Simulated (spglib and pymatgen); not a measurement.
Space group I422 (No. 97); a = 6.372 Å, b = 6.372 Å, c = 5.495 Å, α = 90.00°, β = 90.00°, γ = 90.00°

```
atom  site  symmetry       x       y       z
----  ----  --------  ------  ------  ------
Zr      8j       ..2  0.3300  0.1700  0.2500
Fe      2a       422  0.0000  0.0000  0.0000
Ni      2b       422  0.0000  0.0000  0.5000
```

Q: Generate every atomic position in the conventional cell.

A: 12 atoms, in fractional coordinates:

```tsv
atom	x	y	z
Zr	0.1700	0.3300	0.7500
Zr	0.1700	0.6700	0.2500
Zr	0.3300	0.1700	0.2500
Zr	0.3300	0.8300	0.7500
Zr	0.6700	0.1700	0.7500
Zr	0.6700	0.8300	0.2500
Zr	0.8300	0.3300	0.2500
Zr	0.8300	0.6700	0.7500
Fe	0.0000	0.0000	0.0000
Fe	0.5000	0.5000	0.5000
Ni	0.0000	0.0000	0.5000
Ni	0.5000	0.5000	0.0000
```

The structure is the DFT-relaxed one (GGA, GGA+U or r2SCAN) of Materials Project entry mp-1215366. Analysis: spglib and pymatgen, 0.01 Å.
